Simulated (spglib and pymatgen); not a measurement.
```
GdInPt2
1.0
    4.57076     0.00000     0.00000
   -2.28538     3.95839     0.00000
    0.00000     0.00000     9.08078
Gd In Pt
2 2 4
Direct
  0.66667   0.33333   0.75000
  0.33333   0.66667   0.25000
  0.00000   0.00000   0.50000
  0.00000   0.00000   0.00000
  0.66667   0.33333   0.08999
  0.33333   0.66667   0.91001
  0.33333   0.66667   0.58999
  0.66667   0.33333   0.41001
```

Question: Give the reciprocal lattice vectors (with 2π) and the volume of the Brillouin zone.

Answer: rows in 1/Å:
```
1.3746  0.7937  0.0000
0.0000  1.5873  0.0000
0.0000  0.0000  0.6919
```

Zone volume 1.510 Å⁻³.

Question: How many irreducible k-points remain of a Γ-centred 8×8×4 mesh, with time reversal?

Answer: 30 of 256.

Question: Give a standard band path and its points in this reciprocal basis.

Answer: One answer among several that fit: the path of Hinuma et al. (seekpath, lattice type hP2): Γ–M, M–K, K–Γ, Γ–A, A–L, L–H, H–A, L–M, H–K.

```tsv
point	k1	k2	k3
Γ	0.0000	0.0000	0.0000
M	0.5000	0.0000	0.0000
K	0.3333	0.3333	0.0000
A	0.0000	0.0000	0.5000
L	0.5000	0.0000	0.5000
H	0.3333	0.3333	0.5000
```

Structure: Materials Project mp-22656, relaxed with DFT. (spglib and pymatgen; tolerance 0.01 Å.)
